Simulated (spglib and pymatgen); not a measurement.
## Pr4Te3N2: a form to analyse

```cif
data_N8Pr16Te12
_chemical_formula_sum 'Pr16 Te12 N8'
_space_group_name_H-M_alt 'Pnma'
_space_group_IT_number 62
_space_group_name_Hall '-P 2ac 2n'
_cell_length_a 7.46503
_cell_length_b 11.87047
_cell_length_c 11.50500
_cell_angle_alpha 90.000
_cell_angle_beta 90.000
_cell_angle_gamma 90.000
loop_
_atom_site_label
_atom_site_type_symbol
_atom_site_symmetry_multiplicity
_atom_site_Wyckoff_symbol
_atom_site_fract_x
_atom_site_fract_y
_atom_site_fract_z
_atom_site_occupancy
Pr1 Pr 8 d 0.14684 0.04916 0.39048 1
Pr2 Pr 4 c 0.09136 0.25000 0.65850 1
Pr3 Pr 4 c 0.22923 0.25000 0.03164 1
Te1 Te 4 c 0.41677 0.25000 0.27466 1
Te2 Te 8 d 0.06575 0.57956 0.13614 1
N1 N 8 d 0.05294 0.62199 0.46777 1
```

Question: List the strongest reflections for Mo Kα radiation (λ = 0.71073 Å).

Answer: Simulated powder pattern, Mo Kα, λ = 0.71073 Å (kinematic, ideal powder, no thermal factors, no anomalous dispersion; the 30 strongest lines at most, above 1 %, up to 2θ = 45°):

| 2θ (°) | I/Imax (%) | hkl |
|---|---|---|
| 11.29 | 34 | (122) |
| 12.20 | 43 | (131) |
| 12.45 | 45 | (113) |
| 13.03 | 12 | (202) |
| 13.40 | 75 | (221) |
| 13.66 | 100 | (132) |
| 13.76 | 13 | (040) |
| 14.19 | 13 | (004) |
| 14.74 | 11 | (222) |
| 15.27 | 30 | (203) |
| 15.46 | 7.0 | (231) |
| 15.65 | 13 | (213) |
| 15.78 | 28 | (024) |
| 17.16 | 21 | (311) |
| 17.96 | 8.8 | (241) |
| 18.10 | 16 | (015) |
| 18.17 | 11 | (321) |
| 18.27 | 8.4 | (143) |
| 18.99 | 8.4 | (242) |
| 20.70 | 22 | (060)+(332) |
| 21.02 | 18 | (153) |
| 23.09 | 8.0 | (253)+(402) |
| 24.15 | 14 | (351) |
| 24.84 | 6.6 | (055) |
| 26.23 | 11 | (236) |
| 26.25 | 7.0 | (441) |
| 26.44 | 9.5 | (335) |
| 28.26 | 16 | (434) |
| 28.47 | 7.8 | (502) |
| 30.09 | 8.3 | (281) |

Structure: Materials Project mp-570623, relaxed with DFT. (spglib and pymatgen; tolerance 0.01 Å.)
